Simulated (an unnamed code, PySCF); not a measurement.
This unnamed-code input computes a BLYP/def2-TZVPD energy:

Input for the unnamed code:
```yaml
crystal:
  periodic: [false, false, false]
  atoms:
    - {symbol: N, position_ang: [-0.00000000, -0.00000000, -1.84027993]}
    - {symbol: C, position_ang: [-0.00000000, -0.00000000, -0.68801003]}
    - {symbol: C, position_ang: [0.00000000, 0.00000000, 0.68801003]}
    - {symbol: N, position_ang: [0.00000000, 0.00000000, 1.84027993]}
basis:
  gaussian:
    orbitals: def2-TZVPD
hamiltonian:
  xc: {name: BLYP}
output: {forces: true}
```

### Question
Write an input for the same energy in PySCF and say what it gives.

### Answer

```python
from pyscf import gto, scf, dft

mol = gto.M(
    atom='''
    N    -0.00000000   -0.00000000   -1.84027993
    C    -0.00000000   -0.00000000   -0.68801003
    C     0.00000000    0.00000000    0.68801003
    N     0.00000000    0.00000000    1.84027993
    ''',
    basis='def2-tzvpd',
    charge=0,
    spin=0,
    verbose=4,
)

mf = dft.RKS(mol, xc='blyp').density_fit(auxbasis='def2-universal-jkfit')
mf.grids.level = 3
mf.conv_tol = 1e-9
mf.max_cycle = 100
mf.max_memory = 1500
mf.kernel()
if not mf.converged:
    mf = mf.newton()
    mf.kernel(mf.make_rdm1())
mf.analyze()
```
It gives -185.70159 Eh, and the unnamed code -185.70157 Eh, a difference of 0.02 mEh, from the treatment of integrals and grids.
